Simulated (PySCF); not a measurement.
Gas-phase reaction: 2 TaCl4NH2 ⇌ TaCl3NH + 2 H + TaCl5 + NH

Method: PySCF energies plus ideal-gas RRHO corrections (1 bar). † marks an energy on the PBE0/def2-TZVP geometry and frequencies; other levels use their own. MP2 freezes the core. Open shells (unrestricted): H (multiplicity 2), NH (multiplicity 3); the rest are closed-shell singlets. B3LYP is the form with VWN-RPA correlation. Ta: scalar-relativistic def2 core potential, no spin-orbit coupling. TaCl4NH2, TaCl3NH: computed as isolated molecules; such fragments, hydroxides, amides, oligomers or adducts are transient or little studied in the gas. MP2 isn't extrapolated to the basis-set limit; its ΔH°(298 K) is 856.6 kJ in def2-SVP and 906.6 kJ in def2-TZVPP. The harmonic model lacks anharmonicity and excited electronic states, which grow with temperature; levels with a mode under 35 cm⁻¹ are left out. Soft modes under 120 cm⁻¹ make the harmonic entropy rough for TaCl4NH2, TaCl3NH, TaCl5.

```tsv
level	ΔE electronic, kJ	ΔH°(298 K), kJ	ΔS°(298 K), J/K	ΔG°(1800 K), kJ
B3LYP/def2-TZVP†	978	912	362	240
BLYP/def2-TZVP†	962	896	362	223
HF/def2-TZVP†	726	660	362	-13
M06-2X/def2-TZVP†	1010	944	362	272
MP2/def2-TZVPP†	972	907	362	234
PBE/def2-TZVP†	987	921	362	248
PBE0/def2-QZVP†	986	920	362	248
PBE0/def2-SVP†	988	922	362	250
PBE0/def2-TZVP	980	915	362	242
```
ΔH° is lowest at HF/def2-TZVP† and highest at M06-2X/def2-TZVP†. No reference value is set beside these.
